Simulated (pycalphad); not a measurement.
CALPHAD calculation (pycalphad, COST 507 light-alloy database (1999)), 1 atm. These are 1990s assessments: newer ones move some temperatures and phases. Diffusion is slow at the low end, where real alloys seldom reach equilibrium.

Molar enthalpy of Ti-75.85Nb (wt.%) in equilibrium (SER reference):

| T (K) | H (kJ/mol) | phases |
|---|---|---|
| 3000 | 120.27 | LIQUID |
| 2850 | 113.74 | LIQUID |
| 2700 | 107.23 | LIQUID |
| 2550 | 100.84 | LIQUID |
| 2500 | 98.75 | LIQUID |
| 2450 | 96.67 | LIQUID |
| 2400 | 90.89 | LIQUID + BCC_A2 |
| 2300 | 67.21 | BCC_A2 |
| 2250 | 65.28 | BCC_A2 |
| 2100 | 59.63 | BCC_A2 |
| 1950 | 54.22 | BCC_A2 |
| 1800 | 49.04 | BCC_A2 |
| 1650 | 44.10 | BCC_A2 |
| 1500 | 39.35 | BCC_A2 |
| 1350 | 34.77 | BCC_A2 |
| 1200 | 30.34 | BCC_A2 |
| 1050 | 26.03 | BCC_A2 |
| 900 | 21.81 | BCC_A2 |
| 750 | 13.92 | BCC_A2 + HCP_A3 |
| 600 | 8.38 | BCC_A2 + HCP_A3 |

Cooling from 2450 K to 2300 K, across the freezing range, releases 29.5 kJ/mol, or 389 J/g. The slope is 42 J/(mol K) in the liquid and 39 J/(mol K) just below the solidus, where it includes any heat of precipitation. Liquidus 2415 K, solidus 2303 K. Changes were sought between steps of 50 K, so a narrower field can be missed.

BCC_A2 is bcc; HCP_A3 is hcp.
